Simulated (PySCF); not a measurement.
A structure optimised at PBE-D3(BJ)/def2-SVP, used in a PySCF frequency run:

```
C
H 1 1.1108
H 1 1.1218 2 103.96
C 1 1.5356 2 112.14 3 118.11
H 4 1.1087 1 111.91 2 -57.19
H 4 1.1090 5 107.62 1 122.85
H 4 1.1090 5 107.26 6 114.90
B 1 1.5610 2 111.75 3 -109.50
H 8 1.2158 1 123.45 2 -158.05
Br 8 1.9224 9 115.18 1 176.94
```
Charge 0, spin multiplicity 1.

Q: Write its SMILES and formula.

A: CCBBr, C2H6BBr

Q: What are its rotational constants (standard atomic weights)?

A: 27.452, 1.5444, 1.5066 GHz
